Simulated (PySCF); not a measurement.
Gas-phase reaction: 2 c-Si3H6 + 6 HCl = 3 Si2H6 + 3 Cl2

Method: PySCF energies plus ideal-gas RRHO corrections (1 bar). † marks an energy on the PBE0/def2-TZVP geometry and frequencies; other levels use their own. MP2 and CCSD(T) freeze the core. All species are closed-shell singlets. c-Si3H6: computed as isolated molecules; such fragments, hydroxides, amides, oligomers or adducts are transient or little studied in the gas. MP2 isn't extrapolated to the basis-set limit. CCSD(T) isn't extrapolated to the basis-set limit.

PBE0/def2-SVP† gives ΔH°(298 K) = 303 kJ.

Task: What do MP2/def2-TZVPP†, CCSD(T)/def2-TZVPP†, PBE0/def2-TZVP give?

Result: MP2/def2-TZVPP†: 295 kJ; CCSD(T)/def2-TZVPP†: 275 kJ; PBE0/def2-TZVP: 257 kJ. For scale, ΔH°(298 K) is 303 kJ at this level, 224 kJ at ωB97M-V/def2-TZVP†, and runs from 185 to 332 kJ over the 19 levels computed.
